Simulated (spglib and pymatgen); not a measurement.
# GaAg3 structure problem

A powder of GaAg$_{3}$ is hexagonal.

Simulated powder pattern, Mo Kα, λ = 0.71073 Å (kinematic, ideal powder, no thermal factors, no anomalous dispersion; the 18 strongest lines at most, above 1 %, up to 2θ = 45°):

```
2θ (°)  I/Imax (%)
------  ----------
4.47           2.7
13.43          1.6
16.06           25
16.68          2.2
17.94           23
18.41          100
24.17           15
28.00           19
31.62           18
32.44          3.0
33.45           21
33.72           16
36.34          2.5
37.32          3.7
39.96          2.7
42.73          6.6
43.37          2.3
44.38           12
```

**Question.** Assign Miller indices and find the cell.

**Answer.** Centring P, a = 2.9379 Å, b = 2.9379 Å, c = 9.1161 Å, α = 90.00°, β = 90.00°, γ = 120.00°. Lines: 4.47° (0001), 13.43° (0003), 16.06° (1 0 -1 0), 16.68° (1 0 -1 1), 17.94° (0004), 18.41° (1 0 -1 2), 24.17° (1 0 -1 4), 28.00° (1 1 -2 0), 31.62° (1 0 -1 6), 32.44° (2 0 -2 0), 33.45° (1 1 -2 4), 33.72° (2 0 -2 2), 36.34° (0008), 37.32° (2 0 -2 4), 39.96° (1 0 -1 8), 42.73° (2 0 -2 6), 43.37° (2 1 -3 0), 44.38° (2 1 -3 2). The structure behind the pattern has space group P-6m2 (No. 187); the lines alone need not fix it.

Structure: Materials Project mp-1224795, relaxed with DFT. (spglib and pymatgen; tolerance 0.01 Å.)
